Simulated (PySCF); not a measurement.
PySCF input for disilene (H₄Si₂), SMILES [SiH2]=[SiH2], B3LYP/def2-TZVPD. Coordinates come from a TPSSh-D3(BJ)/def2-TZVP optimisation.

```python
import numpy as np
from pyscf import gto, scf, dft, lo
from pyscf.data import radii
from pyscf.prop.polarizability import rks as pol

mol = gto.M(
    atom='''
    Si   -1.07455016   -0.05970253    0.00000000
    Si    1.07455016    0.05970253   -0.00000000
    H    -1.82979542    0.24542281   -1.23296016
    H    -1.82979543    0.24542281    1.23296014
    H     1.82979542   -0.24542281    1.23296016
    H     1.82979543   -0.24542281   -1.23296014
    ''',
    basis='def2-TZVPD',
    charge=0,
    spin=0,
    symmetry=True,
    max_memory=1600,
    verbose=4,
)
mf = dft.RKS(mol, xc='b3lyp').density_fit(auxbasis='def2-universal-jkfit')
mf.grids.level = 3
mf.conv_tol = 1e-10
mf.max_cycle = 100
mf.kernel()
mf.analyze()

# [left out here: the lines that compute and print the populations, bond orders and multipoles]
```

It prints:

```
PySCF version 2.14.0

[INPUT] verbose = 4
[INPUT] num. atoms = 6
[INPUT] num. electrons = 32
[INPUT] charge = 0
[INPUT] spin (= nelec alpha-beta = 2S) = 0
[INPUT] symmetry True subgroup None
[INPUT] Mole.unit = angstrom
[INPUT] Symbol           X                Y                Z      unit          X                Y                Z       unit  Magmom
[INPUT]  1 Si    -1.074550160000  -0.059702530000   0.000000000000 AA   -2.030605509508  -0.112821430644   0.000000000000 Bohr   0.0
[INPUT]  2 Si     1.074550160000   0.059702530000   0.000000000000 AA    2.030605509508   0.112821430644   0.000000000000 Bohr   0.0
[INPUT]  3 H     -1.829795420000   0.245422810000  -1.232960160000 AA   -3.457812207783   0.463781895621  -2.329957024900 Bohr   0.0
[INPUT]  4 H     -1.829795430000   0.245422810000   1.232960140000 AA   -3.457812226681   0.463781895621   2.329956987105 Bohr   0.0
[INPUT]  5 H      1.829795420000  -0.245422810000   1.232960160000 AA    3.457812207783  -0.463781895621   2.329957024900 Bohr   0.0
[INPUT]  6 H      1.829795430000  -0.245422810000  -1.232960140000 AA    3.457812226681  -0.463781895621  -2.329956987105 Bohr   0.0

nuclear repulsion = 78.5708122145502
point group symmetry = C2h
symmetry origin: [1.38777878e-17 0.00000000e+00 0.00000000e+00]
symmetry axis x: [1.00000000e+00 6.36255955e-10 1.22426433e-09]
symmetry axis y: [ 6.36255957e-10 -1.00000000e+00 -1.71025433e-09]
symmetry axis z: [ 1.22426433e-09  1.71025417e-09 -1.00000000e+00]
num. orbitals of irrep Ag = 38
num. orbitals of irrep Bg = 23
num. orbitals of irrep Au = 23
num. orbitals of irrep Bu = 38
number of shells = 50
number of NR pGTOs = 182
number of NR cGTOs = 122
basis = def2-TZVPD
ecp = {}


[settings echo left out]
init E= -581.262373915781
HOMO (Bu) = -0.212952749908627  LUMO (Ag) = -0.103826065135527  gap/eV = 2.96949
cycle= 1 E= -581.377233778118  delta_E= -0.115  |g|= 0.135  |ddm|= 1.79
HOMO (Bu) = -0.212889551341393  LUMO (Ag) = -0.0805850364283991  gap/eV = 3.60019
cycle= 2 E= -581.379968918574  delta_E= -0.00274  |g|= 0.0559  |ddm|= 0.159
HOMO (Bu) = -0.218485496872187  LUMO (Ag) = -0.0825656730375535  gap/eV = 3.69857
cycle= 3 E= -581.380458039026  delta_E= -0.000489  |g|= 0.00998  |ddm|= 0.0442
HOMO (Bu) = -0.216676267482509  LUMO (Ag) = -0.0818146633051455  gap/eV = 3.66977
cycle= 4 E= -581.38049066965  delta_E= -3.26e-05  |g|= 0.00513  |ddm|= 0.0176
HOMO (Bu) = -0.217499093780095  LUMO (Ag) = -0.0823007690882829  gap/eV = 3.67893
cycle= 5 E= -581.380499017682  delta_E= -8.35e-06  |g|= 0.000347  |ddm|= 0.00617
HOMO (Bu) = -0.21740578221508  LUMO (Ag) = -0.0822031601137496  gap/eV = 3.67905
cycle= 6 E= -581.380499062037  delta_E= -4.44e-08  |g|= 3.96e-05  |ddm|= 0.000773
HOMO (Bu) = -0.217412208302068  LUMO (Ag) = -0.0822092426033141  gap/eV = 3.67906
cycle= 7 E= -581.380499062544  delta_E= -5.07e-10  |g|= 5.33e-06  |ddm|= 6.73e-05
HOMO (Bu) = -0.217411116017391  LUMO (Ag) = -0.0822080735244164  gap/eV = 3.67906
cycle= 8 E= -581.380499062557  delta_E= -1.32e-11  |g|= 3.99e-07  |ddm|= 1.21e-05
HOMO (Bu) = -0.217411227322422  LUMO (Ag) = -0.0822081433642268  gap/eV = 3.67906
Extra cycle  E= -581.38049906256  delta_E= -3.41e-12  |g|= 2.42e-07  |ddm|= 1.06e-06
converged SCF energy = -581.38049906256
**** SCF Summaries ****
Total Energy =                        -581.380499062560375
Nuclear Repulsion Energy =              78.570812214550244
One-electron Energy =                 -961.112063411357099
Two-electron Energy =                  301.160752134246593
Two-electron Coulomb Energy =          344.465140516501663
DFT Exchange-Correlation Energy =      -43.304388382255070
HOMO-LUMO gap [eV] =                     3.679063308680933
Wave-function symmetry = Ag
occupancy for each irrep:     Ag   Bg   Au   Bu
                               6    2    2    6
**** MO energy ****
MO #1 (Bu #1), energy= -66.1154696020414 occ= 2
MO #2 (Ag #1), energy= -66.1154507833646 occ= 2
MO #3 (Ag #2), energy= -5.28005486097494 occ= 2
MO #4 (Bu #2), energy= -5.27981247121095 occ= 2
MO #5 (Ag #3), energy= -3.63978896099236 occ= 2
MO #6 (Bu #3), energy= -3.63957448078034 occ= 2
MO #7 (Au #1), energy= -3.63654946770643 occ= 2
MO #8 (Ag #4), energy= -3.63650079588955 occ= 2
MO #9 (Bg #1), energy= -3.63640197797931 occ= 2
MO #10 (Bu #4), energy= -3.63530457466505 occ= 2
MO #11 (Ag #5), energy= -0.566613026829236 occ= 2
MO #12 (Bu #5), energy= -0.490919414615588 occ= 2
MO #13 (Au #2), energy= -0.380153286663549 occ= 2
MO #14 (Bg #2), energy= -0.356751035100936 occ= 2
MO #15 (Ag #6), energy= -0.332596425759926 occ= 2
MO #16 (Bu #6), energy= -0.217411227322422 occ= 2
MO #17 (Ag #7), energy= -0.0822081433642268 occ= 0
MO #18 (Au #3), energy= -0.0109137912849002 occ= 0
MO #19 (Bu #7), energy= -0.00417832360230896 occ= 0
MO #20 (Ag #8), energy= 0.00454650358007669 occ= 0
MO #21 (Ag #9), energy= 0.0258481613700301 occ= 0
MO #22 (Bu #8), energy= 0.0425094512610134 occ= 0
MO #23 (Bg #3), energy= 0.0487974854762285 occ= 0
[...]
MO #79 (Bg #14), energy= 1.11817975089194 occ= 0
MO #80 (Bu #25), energy= 1.13654603625602 occ= 0
MO #81 (Bg #15), energy= 1.13992298615147 occ= 0
MO #82 (Bu #26), energy= 1.15824948611252 occ= 0
MO #83 (Au #16), energy= 1.17402812230888 occ= 0
MO #84 (Bg #16), energy= 1.20105852013146 occ= 0
MO #85 (Ag #27), energy= 1.2102043514433 occ= 0
MO #86 (Bu #27), energy= 1.21213732888887 occ= 0
MO #87 (Au #17), energy= 1.28545374795979 occ= 0
MO #88 (Ag #28), energy= 1.29892341594056 occ= 0
MO #89 (Bu #28), energy= 1.31058030364007 occ= 0
MO #90 (Bu #29), energy= 1.3291882887055 occ= 0
MO #91 (Ag #29), energy= 1.35217471451787 occ= 0
MO #92 (Bg #17), energy= 1.45842968536031 occ= 0
MO #93 (Au #18), energy= 1.5192632475446 occ= 0
MO #94 (Bu #30), energy= 1.53777383825736 occ= 0
MO #95 (Bg #18), energy= 1.57923281916226 occ= 0
MO #96 (Ag #30), energy= 1.65752589485258 occ= 0
MO #97 (Ag #31), energy= 1.7893631708128 occ= 0
MO #98 (Bu #31), energy= 1.81401683055485 occ= 0
MO #99 (Bu #32), energy= 1.83893339380697 occ= 0
MO #100 (Ag #32), energy= 1.87186038506053 occ= 0
MO #101 (Ag #33), energy= 1.94838859651105 occ= 0
MO #102 (Bu #33), energy= 1.95959098077609 occ= 0
MO #103 (Bg #19), energy= 1.9636357914694 occ= 0
MO #104 (Au #19), energy= 1.96468802947972 occ= 0
MO #105 (Au #20), energy= 2.07745448083536 occ= 0
MO #106 (Bg #20), energy= 2.2517134617802 occ= 0
MO #107 (Bg #21), energy= 2.43794366461499 occ= 0
MO #108 (Au #21), energy= 2.44636975297172 occ= 0
MO #109 (Ag #34), energy= 2.46290811893227 occ= 0
MO #110 (Bu #34), energy= 2.51808205236044 occ= 0
MO #111 (Ag #35), energy= 2.71641116489481 occ= 0
MO #112 (Bu #35), energy= 2.85865778691297 occ= 0
MO #113 (Au #22), energy= 2.93972748979953 occ= 0
MO #114 (Bg #22), energy= 2.97337848406426 occ= 0
MO #115 (Bu #36), energy= 6.06504373009209 occ= 0
MO #116 (Ag #36), energy= 6.14033553404415 occ= 0
MO #117 (Bg #23), energy= 6.26607599786352 occ= 0
MO #118 (Au #23), energy= 6.28397564170586 occ= 0
MO #119 (Ag #37), energy= 6.30479029628277 occ= 0
MO #120 (Bu #37), energy= 6.43319340411659 occ= 0
MO #121 (Ag #38), energy= 10.1382303982296 occ= 0
MO #122 (Bu #38), energy= 10.7818992882234 occ= 0
 ** Mulliken pop on meta-lowdin orthogonal AOs  **
 ** Mulliken pop  **
pop of  0 Si 1s           1.99999
pop of  0 Si 2s           1.99963
pop of  0 Si 3s           1.15245
pop of  0 Si 4s           0.00471
pop of  0 Si 5s           0.00018
pop of  0 Si 6s           0.00015
pop of  0 Si 2px          1.99984
pop of  0 Si 2py          1.99982
pop of  0 Si 2pz          1.99984
pop of  0 Si 3px          0.86949
pop of  0 Si 3py          0.96753
pop of  0 Si 3pz          0.84512
pop of  0 Si 4px          0.00868
pop of  0 Si 4py          0.00052
pop of  0 Si 4pz          0.00820
pop of  0 Si 5px          0.00030
pop of  0 Si 5py          0.00014
pop of  0 Si 5pz          0.00049
pop of  0 Si 6px          0.00005
pop of  0 Si 6py          0.00005
pop of  0 Si 6pz          0.00007
pop of  0 Si 3dxy         0.00527
pop of  0 Si 3dyz         0.00165
pop of  0 Si 3dz^2        0.00615
pop of  0 Si 3dxz         0.00397
pop of  0 Si 3dx2-y2      0.00454
pop of  0 Si 4dxy         0.00023
pop of  0 Si 4dyz         0.00017
pop of  0 Si 4dz^2        0.00079
pop of  0 Si 4dxz         0.00372
pop of  0 Si 4dx2-y2      0.00016
pop of  0 Si 5dxy         0.00003
pop of  0 Si 5dyz         0.00005
pop of  0 Si 5dz^2        0.00024
pop of  0 Si 5dxz         0.00043
pop of  0 Si 5dx2-y2      0.00015
pop of  0 Si 4f-3         0.00059
pop of  0 Si 4f-2         0.00002
pop of  0 Si 4f-1         0.00012
pop of  0 Si 4f+0         0.00007
pop of  0 Si 4f+1         0.00144
pop of  0 Si 4f+2         0.00035
pop of  0 Si 4f+3         0.00066
pop of  1 Si 1s           1.99999
pop of  1 Si 2s           1.99963
pop of  1 Si 3s           1.15245
pop of  1 Si 4s           0.00471
pop of  1 Si 5s           0.00018
pop of  1 Si 6s           0.00015
pop of  1 Si 2px          1.99984
pop of  1 Si 2py          1.99982
pop of  1 Si 2pz          1.99984
pop of  1 Si 3px          0.86949
pop of  1 Si 3py          0.96753
pop of  1 Si 3pz          0.84512
pop of  1 Si 4px          0.00868
pop of  1 Si 4py          0.00052
pop of  1 Si 4pz          0.00820
pop of  1 Si 5px          0.00030
pop of  1 Si 5py          0.00014
pop of  1 Si 5pz          0.00049
pop of  1 Si 6px          0.00005
pop of  1 Si 6py          0.00005
pop of  1 Si 6pz          0.00007
pop of  1 Si 3dxy         0.00527
pop of  1 Si 3dyz         0.00165
pop of  1 Si 3dz^2        0.00615
pop of  1 Si 3dxz         0.00397
pop of  1 Si 3dx2-y2      0.00454
pop of  1 Si 4dxy         0.00023
pop of  1 Si 4dyz         0.00017
pop of  1 Si 4dz^2        0.00079
pop of  1 Si 4dxz         0.00372
pop of  1 Si 4dx2-y2      0.00016
pop of  1 Si 5dxy         0.00003
pop of  1 Si 5dyz         0.00005
pop of  1 Si 5dz^2        0.00024
pop of  1 Si 5dxz         0.00043
pop of  1 Si 5dx2-y2      0.00015
pop of  1 Si 4f-3         0.00059
pop of  1 Si 4f-2         0.00002
pop of  1 Si 4f-1         0.00012
pop of  1 Si 4f+0         0.00007
pop of  1 Si 4f+1         0.00144
pop of  1 Si 4f+2         0.00035
pop of  1 Si 4f+3         0.00066
pop of  2 H 1s            1.04653
pop of  2 H 2s            0.00349
pop of  2 H 3s            0.00028
pop of  2 H 2px           0.00132
pop of  2 H 2py           0.00021
pop of  2 H 2pz           0.00245
pop of  2 H 3px           0.00091
pop of  2 H 3py           0.00009
pop of  2 H 3pz           0.00069
pop of  3 H 1s            1.04653
pop of  3 H 2s            0.00349
pop of  3 H 3s            0.00028
pop of  3 H 2px           0.00132
pop of  3 H 2py           0.00021
pop of  3 H 2pz           0.00245
pop of  3 H 3px           0.00091
pop of  3 H 3py           0.00009
pop of  3 H 3pz           0.00069
pop of  4 H 1s            1.04653
pop of  4 H 2s            0.00349
pop of  4 H 3s            0.00028
pop of  4 H 2px           0.00132
pop of  4 H 2py           0.00021
pop of  4 H 2pz           0.00245
pop of  4 H 3px           0.00091
pop of  4 H 3py           0.00009
pop of  4 H 3pz           0.00069
pop of  5 H 1s            1.04653
pop of  5 H 2s            0.00349
pop of  5 H 3s            0.00028
pop of  5 H 2px           0.00132
pop of  5 H 2py           0.00021
pop of  5 H 2pz           0.00245
pop of  5 H 3px           0.00091
pop of  5 H 3py           0.00009
pop of  5 H 3pz           0.00069
 [note: PySCF takes these on meta-Lowdin orbitals]
 ** Mulliken atomic charges  **
charge of    0Si =      0.11193
charge of    1Si =      0.11193
charge of    2H =     -0.05596
charge of    3H =     -0.05596
charge of    4H =     -0.05596
charge of    5H =     -0.05596
Dipole moment(X, Y, Z, Debye):  0.00000,  0.00000, -0.00000
Mulliken charges [ 0.0884  0.0884 -0.0442 -0.0442 -0.0442 -0.0442] spin [0. 0. 0. 0. 0. 0.]
lowdin charges [ 0.3429  0.3429 -0.1714 -0.1714 -0.1714 -0.1714] spin [0. 0. 0. 0. 0. 0.]
meta_lowdin charges [ 0.1119  0.1119 -0.056  -0.056  -0.056  -0.056 ] spin [0. 0. 0. 0. 0. 0.]
IAO charges [ 0.1674  0.1674 -0.0837 -0.0837 -0.0837 -0.0837] spin [0. 0. 0. 0. 0. 0.]
bond order Si1-Si2: Mayer 1.676, Wiberg (Lowdin) 1.834
bond order Si1-H3: Mayer 0.947, Wiberg (Lowdin) 1.035
bond order Si2-H3: Mayer 0.042, Wiberg (Lowdin) 0.236
bond order Si1-H4: Mayer 0.947, Wiberg (Lowdin) 1.035
bond order Si2-H4: Mayer 0.042, Wiberg (Lowdin) 0.236
bond order H3-H4: Mayer 0.017, Wiberg (Lowdin) 0.143
bond order Si1-H5: Mayer 0.042, Wiberg (Lowdin) 0.236
bond order Si2-H5: Mayer 0.947, Wiberg (Lowdin) 1.035
bond order Si1-H6: Mayer 0.042, Wiberg (Lowdin) 0.236
bond order Si2-H6: Mayer 0.947, Wiberg (Lowdin) 1.035
bond order H5-H6: Mayer 0.017, Wiberg (Lowdin) 0.143
dipole / D [ 0. -0. -0.] traceless quadrupole (Buckingham) / D A [[ 2.6794  0.8489  0.    ]
 [ 0.8489 -2.6622 -0.    ]
 [ 0.     -0.     -0.0173]]
ESP charges [-0.1092 -0.1092  0.0546  0.0546  0.0546  0.0546]
Isotropic polarizability 75.1344160847
Polarizability anisotropy 40.7485506846
```

Self-consistency was reached.

Cost: about 16 core-seconds (a rough figure).
